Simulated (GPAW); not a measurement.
Band structure of MgGa2 (R32, 6 atoms in the cell).

```
CELL_PARAMETERS angstrom
      2.65312     1.53178     4.64543
     -2.65312     1.53178     4.64543
      0.00000    -3.06356     4.64543
ATOMIC_POSITIONS crystal
  Mg 0.83250 0.83250 0.83250
  Mg 0.16750 0.16750 0.16750
  Ga 0.66509 0.33492 0.00000
  Ga 0.00000 0.66509 0.33492
  Ga 0.33492 0.00000 0.66509
  Ga 0.50000 0.50000 0.50000
```

Method of the run: PBEsol, GPAW PAW datasets PBEsol (made by gpaw-setup) (plane waves; GPAW).

Settings: mode = pw; ecut = 800 eV; xc = PBEsol; kpts = 4 4 4; mesh shift (steps) = 0 0 0; occupations.name = methfessel-paxton; occupations.width = 0.1 eV; occupations.order = 1; nbands = -14; convergence.forces = 0.001 eV/Å; symmetry.symmorphic = false; symmetry.tolerance = 0.0005; maxiter = 120; bandpath_npoints = 30.

The starting cell comes from a database of computed structures (which also holds hypothetical and non-ambient phases and stackings), without a prior relaxation at this level. Its lattice was rescaled by a random factor within 2.5 % of one.

Levels in eV from the Fermi level, bands 13 to 20:
```json
[
 {"point": "Γ", "13": "-2.81", "14": "-1.44", "15": "-1.20", "16": "-1.16", "17": "-1.16", "18": "-0.27", "19": "-0.27", "20": "1.13"},
 {"point": "L", "13": "-2.90", "14": "-2.59", "15": "-2.26", "16": "-0.85", "17": "1.49", "18": "1.81", "19": "2.39", "20": "2.62"},
 {"point": "Z", "13": "-2.52", "14": "-1.65", "15": "-1.65", "16": "-1.57", "17": "1.28", "18": "1.28", "19": "2.40", "20": "3.09"},
 {"point": "F", "13": "-4.14", "14": "-3.57", "15": "1.68", "16": "2.05", "17": "2.50", "18": "2.87", "19": "3.18", "20": "3.50"},
 {"point": "P1", "13": "-3.59", "14": "-2.00", "15": "0.00", "16": "0.90", "17": "1.18", "18": "2.00", "19": "2.89", "20": "4.06"},
 {"point": "P", "13": "-3.59", "14": "-2.00", "15": "0.00", "16": "0.90", "17": "1.18", "18": "2.00", "19": "2.89", "20": "4.06"}
]
```

Bands cross the Fermi level along this path, so the cell is metallic at this level.
